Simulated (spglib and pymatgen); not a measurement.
Space group P6₃/mmc (No. 194); a = 8.879 Å, b = 8.879 Å, c = 9.686 Å, α = 90.00°, β = 90.00°, γ = 120.00°

| atom | site | symmetry | x | y | z |
|---|---|---|---|---|---|
| Pr | 6h | mm2 | 0.1928 | 0.3855 | 0.2500 |
| Al | 4f | 3m. | 0.3333 | 0.6667 | 0.0045 |
| Al | 12k | .m. | 0.3266 | 0.1633 | 0.0730 |
| Al | 6h | mm2 | 0.5628 | 0.1257 | 0.2500 |
| Al | 2b | -6m2 | 0.0000 | 0.0000 | 0.2500 |
| Os | 6g | .2/m. | 0.5000 | 0.5000 | 0.5000 |
| Os | 2a | -3m. | 0.0000 | 0.0000 | 0.0000 |

Primitive lattice vectors (Å):
```
 8.8793   0.0000   0.0000
-4.4397   7.6897   0.0000
 0.0000   0.0000   9.6862
```

Question: Compute the reciprocal basis b1, b2, b3 (a_i·b_j = 2π δ_ij).

Answer: rows in 1/Å:
```
0.7076  0.4085  0.0000
0.0000  0.8171  0.0000
0.0000  0.0000  0.6487
```

Zone volume 0.3751 Å⁻³.

Question: Reduce the Γ-centred 4×4×4 Monkhorst–Pack mesh by symmetry and time reversal: how many points are left?

Answer: 12 of 64.

Question: Which high-symmetry points and path would a band plot use?

Answer: This is not unique; one that fits is the path of Hinuma et al. (seekpath, lattice type hP2): Γ–M, M–K, K–Γ, Γ–A, A–L, L–H, H–A, L–M, H–K.

| point | k1 | k2 | k3 |
|---|---|---|---|
| Γ | 0.0000 | 0.0000 | 0.0000 |
| M | 0.5000 | 0.0000 | 0.0000 |
| K | 0.3333 | 0.3333 | 0.0000 |
| A | 0.0000 | 0.0000 | 0.5000 |
| L | 0.5000 | 0.0000 | 0.5000 |
| H | 0.3333 | 0.3333 | 0.5000 |

The structure is the DFT-relaxed one (GGA, GGA+U or r2SCAN) of Materials Project entry mp-1209374. By spglib and pymatgen, symprec 0.01 Å.
